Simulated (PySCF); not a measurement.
Gas-phase reaction: 2 AlF2 + H2 + 2 CH2 → 2 Al(CH3)F2

Energies from PySCF, thermal terms from the rigid-rotor harmonic-oscillator model, ideal gas at 1 bar. † marks an energy on the PBE0/def2-TZVP geometry and frequencies; other levels use their own. MP2 and CCSD(T) freeze the core. 6-31G* has spherical d functions here. Open shells (unrestricted): AlF2 (multiplicity 2), CH2 (multiplicity 3); the rest are closed-shell singlets. B3LYP is the form with VWN-RPA correlation. Methyl groups turn as free rotors in Al(CH3)F2. Al(CH3)F2: computed as isolated molecules; such fragments, hydroxides, amides, oligomers or adducts are transient or little studied in the gas. MP2 isn't extrapolated to the basis-set limit; its ΔH°(298 K) is -1178.6 kJ in def2-SVP and -1195.3 kJ in def2-TZVPP. CCSD(T) isn't extrapolated to the basis-set limit; its ΔH°(298 K) is -1166.5 kJ in def2-SVP and -1180.7 kJ in def2-TZVPP. The harmonic model lacks anharmonicity and excited electronic states, which grow with temperature; levels with a mode under 35 cm⁻¹ are left out.

ΔH° and ΔS° at 298 K: B3LYP/def2-TZVP† -1160 kJ, -432 J/K; CCSD(T)/def2-TZVPP† -1181 kJ, -432 J/K; HF/6-31G* -860 kJ, -435 J/K; M06-2X/def2-TZVP† -1175 kJ, -432 J/K; MP2/def2-SVP† -1179 kJ, -432 J/K; MP2/def2-TZVPP† -1195 kJ, -432 J/K.

Task: With the heat capacities included, give log10 K (1 bar) at 500, 600, 800, 1200, 2500 K from B3LYP/def2-TZVP†, CCSD(T)/def2-TZVPP†, HF/6-31G*, M06-2X/def2-TZVP†, MP2/def2-SVP†, MP2/def2-TZVPP†.

Result: 
| T (K) | B3LYP/def2-TZVP† | CCSD(T)/def2-TZVPP† | HF/6-31G* | M06-2X/def2-TZVP† | MP2/def2-SVP† | MP2/def2-TZVPP† |
|---|---|---|---|---|---|---|
| 500 | 98.4 | 100.6 | 66.9 | 100.1 | 100.4 | 102.2 |
| 600 | 78.2 | 80.0 | 51.8 | 79.5 | 79.8 | 81.3 |
| 800 | 52.8 | 54.2 | 33.0 | 53.8 | 54.0 | 55.1 |
| 1200 | 27.5 | 28.5 | 14.2 | 28.2 | 28.4 | 29.1 |
| 2500 | 1.7 | 2.1 | -5.0 | 2.0 | 2.1 | 2.4 |
